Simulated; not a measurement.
Al2(mu-Cl)2(H)4 (Al₂Cl₂H₄), SMILES [Cl][AlH2].[AlH2][Cl] (of the two monomers; the molecule is their bridged dimer), neutral, multiplicity 1.

Geometry: PBE0-D3(BJ)/def2-SVP. The isomer is the one that the SMILES or the coordinates give; other isomers of the formula were not compared.

Two levels are set side by side: PBE/def2-SVPD and CAM-B3LYP/def2-SVPD. Energy differences of separate SCF runs at the same geometry; the states with an electron removed or added have multiplicity 2 and 2. Differences are taken from unrounded values.

```
quantity                           CAM-B3LYP
---------------------------------  ---------
vertical ionisation energy (eV)        10.68
vertical singlet–triplet gap (eV)       6.50
```

What does PBE give, and how far is it from CAM-B3LYP? (An estimate is asked for; the answer gives what the named calculation found.)


| quantity | PBE | PBE minus CAM-B3LYP |
|---|---|---|
| vertical ionisation energy (eV) | 9.68 | -0.99 |
| vertical singlet–triplet gap (eV) | 5.20 | -1.29 |
